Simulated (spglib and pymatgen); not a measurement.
# Tm2Zn17: one structure

A powder of Tm₂Zn₁₇ is trigonal.

Simulated powder pattern, Fe Kα, λ = 1.93735 Å (kinematic, ideal powder, no thermal factors, no anomalous dispersion; the 18 strongest lines at most, above 1 %, up to 2θ = 90°):

```tsv
2θ (°)	I/Imax (%)
36.65	32
38.02	6.1
43.11	11
44.70	42
46.26	25
52.10	59
52.45	100
53.49	14
53.50	32
53.84	20
59.13	23
72.21	8.5
77.07	13
77.92	6.0
77.93	17
82.40	5.5
83.80	7.1
88.23	18
```

Problem. What lattice and cell parameters give these lines?

Solution. Centring R, a = 8.8236 Å, b = 8.8236 Å, c = 12.9121 Å, α = 90.00°, β = 90.00°, γ = 120.00°. Lines: 36.65° (1 1 -2 3), 38.02° (1 0 -1 4), 43.11° (1 2 -3 2), 44.70° (3 0 -3 0), 46.26° (0 2 -2 4), 52.10° (2 2 -4 0), 52.45° (0 3 -3 3)+(3 0 -3 3), 53.49° (2 1 -3 4), 53.50° (0006), 53.84° (2 0 -2 5), 59.13° (2 2 -4 3), 72.21° (3 0 -3 6)+(0 3 -3 6), 77.07° (4 1 -5 3)+(1 4 -5 3), 77.92° (3 2 -5 4), 77.93° (2 2 -4 6), 82.40° (3 3 -6 0), 83.80° (2 3 -5 5), 88.23° (3 3 -6 3). The structure behind the pattern has space group R-3m, hexagonal axes (No. 166); the lines alone need not fix it.

Coordinates from mp-30714 of the Materials Project (computed, not measured). Analysis: spglib and pymatgen, 0.01 Å.
